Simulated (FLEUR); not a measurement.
Worked example: self-consistent single point of Na₂S (P1, 3 atoms in the cell) in FLEUR.

Method: PBE, all-electron FLAPW (FLEUR), scalar-relativistic valence in FLEUR.

The change in words: atoms moved at random. Reference geometry:
```yaml
crystal:
  lattice:
    - [0.00000, 3.33213, 3.33213]
    - [3.33213, 0.00000, 3.33213]
    - [3.33213, 3.33213, 0.00000]
  atoms:
    - { symbol: Na, position: [0.25000, 0.25000, 0.25000] }
    - { symbol: Na, position: [0.75000, 0.75000, 0.75000] }
    - { symbol: S, position: [0.00000, 0.00000, 0.00000] }
```

Reference input (self-consistent single point, DFT, PBE, all-electron FLAPW (FLEUR), scalar-relativistic valence): Kmax = 4 1/bohr; GmaxXC = 12 1/bohr; xcFunctional = pbe; jspins = 1; l_soc = F; mode = hist; fermiSmearingEnergy = 0.00073499 Htr; mesh (inpgen div1-3) = 6 6 6; inpgen gamma flag = true; Gmax = 12 1/bohr; numbands = 0; maxIterBroyd = 40. This run's input differs from it in these lines:

```diff
@@ -10,5 +10,5 @@
 3
-11 0.2500000000 0.2500000000 0.2500000000
-11 0.7500000000 0.7500000000 0.7500000000
-16 0.0000000000 0.0000000000 0.0000000000
+11 0.2567510000 0.2460320000 0.2450750000
+11 0.7422010000 0.7543370000 0.7538840000
+16 0.0010480000 -0.0003680000 0.0010410000
 
@@ -77,4 +77,7 @@
       <atomGroup species="Sodium (Na)">
-         <relPos label="                   1">1.000/4.000 1.000/4.000 1.000/4.000</relPos>
-         <relPos label="                   2">-1.000/4.000 -1.000/4.000 -1.000/4.000</relPos>
+         <relPos label="                   1">.2567510000 .2460320000 .2450750000</relPos>
+         <force calculate="T" relaxXYZ="TTT"/>
+      </atomGroup>
+      <atomGroup species="Sodium (Na)">
+         <relPos label="                   2">-.2577990000 -.2456630000 -.2461160000</relPos>
          <force calculate="T" relaxXYZ="TTT"/>
@@ -82,3 +85,3 @@
       <atomGroup species="Sulfur (S)">
-         <relPos label="                   3">.0000000000 .0000000000 .0000000000</relPos>
+         <relPos label="                   3">.0010480000 -.0003680000 .0010410000</relPos>
          <force calculate="T" relaxXYZ="TTT"/>
```

The program printed (abridged):

```
 Iteration:     1   Distance:       6.32947051 me/bohr^3
 Iteration:     2   Distance:       5.52512886 me/bohr^3
 Iteration:     3   Distance:       2.20283520 me/bohr^3
 Iteration:     4   Distance:       1.55753403 me/bohr^3
 Iteration:     5   Distance:       0.61914654 me/bohr^3
   [... 8 lines left out ...]
 Iteration:    14   Distance:       0.00010185 me/bohr^3
 Iteration:    15   Distance:       0.00001436 me/bohr^3
 Iteration:    16   Distance:       0.00001901 me/bohr^3
 Iteration:    17   Distance:       0.00000112 me/bohr^3
 Reset of history
 Run finished successfully
 Stop message:
   Structural relaxation: new displacements generated

[file out, last iteration]
             iter=     18
[...]
          total density-effective poten   -1.1187015574E+03
          total charge density-energy d   -5.4451902182E+01
 Updated energy parameters for spin:           1
[...]
 fermi energy and band-weighting factors:
    0.341767    0.341844    0.403812

[...]
FERMIE:
          first approx. to ef    (T=0)  :   0.004384 htr   (energy of the highest occ. eigenvalue)
          number of occ. states  (T=0)  :       1344
          first approx. to seigv (T=0)  : -18.048739 htr
          sum of weights of occ. states :  12.000000
          sum of semicore charge        :   0.000000 e
FERHIS:  Fermi-Energy by histogram:
          bandgap                     :   0.085110 htr
   [... lines left out ...]
          charge neutrality (T=0)     :   0.000000    (zero if the highest occ. eigenvalue is "entirely" occupied)
 Direct bandgap for spin            1 :    8.5109768218921036E-002  Htr
 ---->    free energy=                      -724.1853492006 htr
   [... lines left out ...]
 TOTAL FORCE FOR ATOM TYPE=  1  X=  3.092   Y=  3.160   Z=  3.166
                       FX_TOT= 0.001491 FY_TOT=-0.000261 FZ_TOT=-0.000440
 TOTAL FORCE FOR ATOM TYPE=  2  X= -3.097   Y= -3.173   Z= -3.170
                       FX_TOT=-0.001363 FY_TOT= 0.000734 FZ_TOT= 0.000631
 TOTAL FORCE FOR ATOM TYPE=  3  X=  0.004   Y=  0.013   Z=  0.004
                       FX_TOT=-0.000126 FY_TOT=-0.000469 FZ_TOT=-0.000188
```

The run converged in 17 iterations. FLEUR gives forces in its relaxation mode, with a further iteration, so its stop message speaks of a relaxation. Against the reference run the free energy stays essentially unchanged (within 1 meV/atom) and the gap on the mesh goes from 2.336 to 2.316 eV.

The starting cell has typed, rounded lattice constants, without a prior relaxation at this level. Its lattice was rescaled by a random factor within 2.5 % of one. For this run, on top of that: atoms moved at random. Values depend on the basis (sphere radii, cutoffs, local orbitals), which need not be converged.

Cost on one core of a shared machine: roughly 20 min.
